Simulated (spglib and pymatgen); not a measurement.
**Pb2SeS: one structure**

```yaml
crystal:
  lattice:
    - [2.14835, 1.24035, 7.01555]
    - [-2.14835, 1.24035, 7.01555]
    - [0.00000, -2.48070, 7.01555]
  atoms:
    - { symbol: Pb, position: [0.75311, 0.75311, 0.75311] }
    - { symbol: Pb, position: [0.24689, 0.24689, 0.24689] }
    - { symbol: Se, position: [0.00000, 0.00000, 0.00000] }
    - { symbol: S, position: [0.50000, 0.50000, 0.50000] }
```

Problem. Give the reciprocal lattice vectors (with 2π) and the volume of the Brillouin zone.

Solution. rows in 1/Å:
```
 1.4623   0.8443   0.2985
-1.4623   0.8443   0.2985
 0.0000  -1.6886   0.2985
```

Zone volume 2.211 Å⁻³.

Problem. Reduce the Γ-centred 12×12×12 Monkhorst–Pack mesh by symmetry and time reversal: how many points are left?

Solution. 189 of 1728.

Problem. Which high-symmetry points and path would a band plot use?

Solution. One answer among several that fit: the path of Hinuma et al. (seekpath, lattice type hR1): Γ–T, T–H_2, H_0–L, L–Γ, Γ–S_0, S_2–F, F–Γ.

```csv
point,k1,k2,k3
Γ,0.0000,0.0000,0.0000
T,0.5000,0.5000,0.5000
H_2,0.8125,0.1875,0.5000
H_0,0.5000,-0.1875,0.1875
L,0.5000,0.0000,0.0000
S_0,0.3438,-0.3438,0.0000
S_2,0.6562,0.0000,0.3438
F,0.5000,0.0000,0.5000
```

Coordinates from mp-1219926 of the Materials Project (computed, not measured). By spglib and pymatgen, symprec 0.01 Å.
